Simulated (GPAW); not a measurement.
## GPAW run on MgC2 (P1, 6 atoms in the cell): self-consistent single point

Level of theory: PBEsol, GPAW PAW datasets PBEsol (made by gpaw-setup) (plane waves; GPAW).

The input file:

```python
from ase import Atoms
from ase.units import GPa
from gpaw import GPAW

atoms = Atoms(['Mg', 'Mg', 'C', 'C', 'C', 'C'],
              cell=[[3.950780, 0.000000, 0.000000],
                    [0.000000, 3.950780, 0.000000],
                    [0.000000, 0.000000, 4.987090]],
              positions=[[1.999928, 1.976796, 0.023215],
                         [0.122391, 0.004322, 2.518291],
                         [3.453077, 3.451812, -0.055107],
                         [0.413414, 0.467930, 0.022113],
                         [2.382439, 1.587115, 2.469253],
                         [1.505702, 2.388977, 2.502866]],
              pbc=True)

calc = GPAW(mode={'name': 'pw', 'ecut': 900},
            xc='PBEsol',
            kpts={'size': (6, 6, 5), 'gamma': True},
            occupations={'name': 'fermi-dirac', 'width': 0.02},
            nbands=-6,
            convergence={'density': 1e-05, 'bands': -4},
            symmetry={'symmorphic': False, 'tolerance': 0.0005},
            maxiter=120)

atoms.calc = calc

energy = atoms.get_potential_energy()
print('Energy (eV):', round(energy, 6))
forces = atoms.get_forces()
print('Forces (eV/Ang):')
print(forces.round(5))
stress = atoms.get_stress()
print('Stress (GPa, Voigt):', (stress / GPa).round(4))
```

Log, with long lists cut:

```
Input parameters:
  convergence: {bands: -4,
                density: 1e-05}
  kpts: {gamma: True,
         size: (6, 6, 5)}
  maxiter: 120
  mode: {ecut: 900,
         name: pw}
  nbands: -6
  occupations: {name: fermi-dirac,
                width: 0.02}
  symmetry: {symmorphic: False,
             tolerance: 0.0005}
  xc: PBEsol

species:
  Mg:
    name: Magnesium
    Z: 12.0
    valence: 10
    core: 2
    charge: 0.0
    file: Mg.PBEsol.gz

    # Using partial waves for Mg as LCAO basis

  C:
    name: Carbon
    Z: 6.0
    valence: 4
    core: 2
    charge: 0.0
    file: C.PBEsol.gz

    # Using partial waves for C as LCAO basis

Reference energy: -14967.218524  # eV

Spin-paired calculation

Convergence criteria:
 Maximum [total energy] change in last 3 cyles: 0.0005 eV / valence electron
 Maximum integral of absolute [dens]ity change: 1e-05 electrons / valence electron
 Maximum integral of absolute [eigenst]ate change: 4e-08 eV^2 / valence electron
 Maximum number of scf [iter]ations: 120

Symmetries present (total): 1
Symmetries with fractional translations: 0
180 k-points: 6 x 6 x 5 Monkhorst-Pack grid + [1/12,1/12,0.000000]
92 k-points in the irreducible part of the Brillouin zone
       k-points in crystal coordinates                weights
   0:     0.00000000    0.00000000    0.00000000          1/180
   1:     0.00000000    0.00000000    0.20000000          2/180
   2:     0.00000000    0.00000000    0.40000000          2/180
   [... 7 lines left out ...]
          ...
  91:     0.50000000    0.50000000    0.40000000          2/180

Wave functions: Plane wave expansion
  Cutoff energy: 900.000 eV
  Number of coefficients (min, max): 4756, 4805
  Pulay-stress correction: 0.000000 eV/Ang^3 (de/decut=0.000000)

Occupation numbers: Fermi-Dirac:
  width: 0.0200  # eV

Eigensolver

Densities:
  Coarse grid: 28*28*35 grid
  Fine grid: 56*56*70 grid
  Total Charge: 0.000000

Density mixing:
  Method: separate
  Backend: pulay
  Linear mixing parameter: 0.05
  old densities: 5
  Damping of long wavelength oscillations: 50

Hamiltonian:
  XC and Coulomb potentials evaluated on a 56*56*70 grid
  External potential:
    NoExternalPotential

XC parameters: PBEsol with 2 nearest neighbor stencil

Number of atoms: 6
Number of atomic orbitals: 32
Number of bands in calculation: 24
Number of valence electrons: 36
Bands to converge: 20

Density initialized from atomic densities
  24 bands from LCAO basis set

Atomic positions and initial magnetic moments

Positions:
   0 Mg     1.999928    1.976796    0.023215    ( 0.0000,  0.0000,  0.0000)
   1 Mg     0.122391    0.004322    2.518291    ( 0.0000,  0.0000,  0.0000)
   2 C      3.453077    3.451812   -0.055107    ( 0.0000,  0.0000,  0.0000)
   3 C      0.413414    0.467930    0.022113    ( 0.0000,  0.0000,  0.0000)
   4 C      2.382439    1.587115    2.469253    ( 0.0000,  0.0000,  0.0000)
   5 C      1.505702    2.388977    2.502866    ( 0.0000,  0.0000,  0.0000)

Unit cell:
           periodic     x           y           z      points  spacing
  1. axis:    yes    3.950780    0.000000    0.000000    28     0.1411
  2. axis:    yes    0.000000    3.950780    0.000000    28     0.1411
  3. axis:    yes    0.000000    0.000000    4.987090    35     0.1425

  Lengths:   3.950780   3.950780   4.987090
  Angles:   90.000000  90.000000  90.000000

Effective grid spacing dv^(1/3) = 0.1416

     iter     time        total  log10-change:
                         energy   eigst   dens
iter:   1 --:--:--   -43.777408   +0.62
iter:   2 --:--:--   -42.955543   -0.29  -0.92
iter:   3 --:--:--   -38.994079   +0.53  -0.95
iter:   4 --:--:--   -38.865778   -1.07  -1.44
iter:   5 --:--:--   -38.910424   -2.06  -1.45
iter:   6 --:--:--   -39.058748   -0.69  -1.45
iter:   7 --:--:--   -38.823659   -1.79  -1.57
iter:   8 --:--:--   -38.819110   -2.60  -2.18
iter:   9 --:--:--   -38.822383c  -3.63  -2.66
iter:  10 --:--:--   -38.819177c  -3.08  -2.44
iter:  11 --:--:--   -38.819213c  -4.24  -3.04
iter:  12 --:--:--   -38.819155c  -4.91  -3.05
iter:  13 --:--:--   -38.819190c  -5.33  -3.17
iter:  14 --:--:--   -38.819192c  -4.63  -3.26
iter:  15 --:--:--   -38.819189c  -5.23  -3.83
iter:  16 --:--:--   -38.819189c  -6.16  -4.08
iter:  17 --:--:--   -38.819190c  -6.49  -4.09
iter:  18 --:--:--   -38.819189c  -6.75  -4.07
iter:  19 --:--:--   -38.819189c  -6.36  -4.26
iter:  20 --:--:--   -38.819189c  -7.29  -4.44
iter:  21 --:--:--   -38.819189c  -7.89c -4.72
iter:  22 --:--:--   -38.819189c  -8.75c -4.83
iter:  23 --:--:--   -38.819189c  -8.86c -4.84
iter:  24 --:--:--   -38.819189c  -8.94c -4.86
iter:  25 --:--:--   -38.819189c  -8.72c -4.89
iter:  26 --:--:--   -38.819189c  -9.19c -4.96
iter:  27 --:--:--   -38.819189c  -8.67c -4.99
iter:  28 --:--:--   -38.819189c  -9.69c -5.25c

Converged after 28 iterations.

Dipole moment: (-2.239921, -0.303034, 0.844616) |e|*Ang

Energy contributions relative to reference atoms: (reference = -14967.218524)

Kinetic:        +30.731170
Potential:      -29.678924
External:        +0.000000
XC:             -39.860675
Entropy (-ST):   -0.000000
Local:           -0.010760
SIC:             +0.000000
--------------------------
Free energy:    -38.819189
Extrapolated:   -38.819189

Showing only first 2 kpts
 Kpt  Band  Eigenvalues  Occupancy
  0    16      1.80952    2.00000
  0    17      2.16305    2.00000
  0    18      4.63379    0.00000
  0    19      7.21709    0.00000

  1    16      1.93278    2.00000
  1    17      2.04403    2.00000
  1    18      4.79936    0.00000
  1    19      7.09376    0.00000

Fermi level: 3.31964

Gap: 2.314 eV
Transition (v -> c):
  (s=0, k=91, n=17, [0.50, 0.50, 0.40]) -> (s=0, k=0, n=18, [0.00, 0.00, 0.00])
Direct/indirect transitions are different
Direct gap: 2.471 eV
Transition at: (s=0, k=0, n=17, [0.00, 0.00, 0.00])
Energy (eV): -38.819189

Forces in eV/Ang:
  0 Mg   -0.51872   -0.60501   -0.02882
  1 Mg   -0.80607    0.88347   -0.06108
  2 C     3.67496    4.01115    0.47109
  3 C    -3.07137   -3.43403   -0.38664
  4 C     5.03384   -4.90434   -0.08997
  5 C    -4.31279    4.04868    0.09537

Stress tensor:
    -0.006898     0.078369     0.004711
     0.078369     0.004969    -0.002351
     0.004711    -0.002351     0.014337
Stress (GPa, Voigt): [-1.1052  0.7961  2.2971 -0.3766  0.7547 12.5561]
```

The run converged in 28 iterations. GPAW prints stress with tension positive.

At such cutoffs GPAW's stress carries a finite-basis (Pulay) error, which enters relaxed cells too; its log prints stress with tension positive.

The starting cell comes from a database of computed structures (which also holds hypothetical and non-ambient phases and stackings), without a prior relaxation at this level. Its atoms were displaced at random from the sites of space group no. 136. Forces in this geometry exceed 1 eV/Å.

Cost on one core of a shared machine: roughly 4 min.
